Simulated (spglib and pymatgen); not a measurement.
## Ba2TlCuHgO5: one structure

This cell was written in a non-standard basis with a shifted origin.

```xyz
10
Lattice="-10.7622 5.0930 3.2465 -0.5986 -3.6231 1.3443 -9.8825 -1.3077 9.1387" Properties=species:S:1:pos:R:3 pbc="T T T"
Ba    -3.6778    -0.6376     1.9965
Ba   -10.2366    -3.1736     9.3047
Cu   -12.1192     2.4821     6.6459
Hg    -7.8975     0.9219     4.3206
O    -14.1759     3.2423     7.7787
O    -12.2641     0.6135     7.2330
O     -6.1976     0.2937     3.3844
O    -11.5250    -0.7753     9.5070
O     -9.5713     1.5405     5.2426
Tl   -16.6228     0.3022    10.1409
```

Q: Find the space group, the conventional cell and the occupied Wyckoff positions.

A: Tetragonal, point group 4mm, Pearson symbol tI20; the primitive cell holds 10 atoms. Sites, in one of the equivalent choices of origin:

Space group I4mm (No. 107); a = b = 3.911 Å, c = 24.055 Å, α = β = γ = 90.00°

| atom | site | symmetry | x | y | z |
|---|---|---|---|---|---|
| Ba | 2a | 4mm | 0.0000 | 0.0000 | 0.4191 |
| Ba | 2a | 4mm | 0.0000 | 0.0000 | 0.5849 |
| Tl | 2a | 4mm | 0.0000 | 0.0000 | 0.2008 |
| Cu | 2a | 4mm | 0.0000 | 0.0000 | 0.0060 |
| Hg | 2a | 4mm | 0.0000 | 0.0000 | 0.7954 |
| O | 4b | 2mm. | 0.0000 | 0.5000 | 0.4983 |
| O | 2a | 4mm | 0.0000 | 0.0000 | 0.1086 |
| O | 2a | 4mm | 0.0000 | 0.0000 | 0.7106 |
| O | 2a | 4mm | 0.0000 | 0.0000 | 0.8789 |

Coordinates from mp-619126 of the Materials Project (computed, not measured). By spglib and pymatgen, symprec 0.01 Å.
